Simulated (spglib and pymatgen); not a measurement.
Total pair distribution g(r) of the ideal crystal, all pairs weighted alike, broadened by a Gaussian of σ = 0.08 Å:

```
r (Å) | g(r)
      1.7 |  0.00
      1.8 |  0.01
      1.9 | ## 0.23
      2.0 | ############ 1.67
      2.1 | ############################## 4.02
      2.2 | ######################### 3.39
      2.3 | ########### 1.41
      2.4 | ## 0.33
      2.5 | # 0.09
      2.6 | ### 0.37
      2.7 | ######## 1.12
      2.8 | ########### 1.46
      2.9 | ##### 0.61
      3.0 | # 0.09
      3.1 | # 0.09
      3.2 | ####### 0.89
      3.3 | ################## 2.47
      3.4 | ############### 2.05
      3.5 | ##### 0.66
      3.6 | # 0.18
      3.7 | # 0.15
      3.8 | ## 0.26
      3.9 | ###### 0.82
      4.0 | ############# 1.68
      4.1 | ########### 1.50
      4.2 | ##### 0.67
      4.3 | #### 0.58
      4.4 | ####### 0.98
      4.5 | ############# 1.72
      4.6 | ############### 2.06
      4.7 | ######### 1.21
      4.8 | ##### 0.62
      4.9 | ##### 0.72
      5.0 | ##### 0.73
      5.1 | ####### 0.89
      5.2 | ######### 1.18
      5.3 | ######## 1.13
      5.4 | ####### 0.94
      5.5 | ###### 0.76
      5.6 | ######## 1.05
      5.7 | ########### 1.46
      5.8 | ####### 1.00
      5.9 | ##### 0.74
      6.0 | ####### 0.90
```

**Question.** Pick the candidate that matches the pair distribution.
(A) Zr3N2O3, Cm (No. 8), a = 10.6045 Å, b = 4.0528 Å, c = 10.6602 Å, α = γ = 90.00°, β = 90.39°
(B) Ba3Zr2O7, I4/mmm (No. 139), a = b = 4.2111 Å, c = 21.9467 Å, α = β = γ = 90.00°
(C) Zr2CN, R-3m, hexagonal axes (No. 166), a = b = 3.2900 Å, c = 16.1179 Å, α = β = 90.00°, γ = 120.00°
(D) ZrBrN, R-3m, hexagonal axes (No. 166), a = b = 3.6541 Å, c = 30.4524 Å, α = β = 90.00°, γ = 120.00°

**Answer.** A, Zr3N2O3, Cm (No. 8), a = 10.6045 Å, b = 4.0528 Å, c = 10.6602 Å, α = γ = 90.00°, β = 90.39°

Other candidates: Zr2CN, DFT-relaxed, Materials Project mp-1215592; Ba3Zr2O7, DFT-relaxed, Materials Project mp-755895; ZrBrN, DFT-relaxed, Materials Project mp-541912.

Structure: Materials Project mp-1101160, relaxed with DFT. By spglib and pymatgen, symprec 0.01 Å.
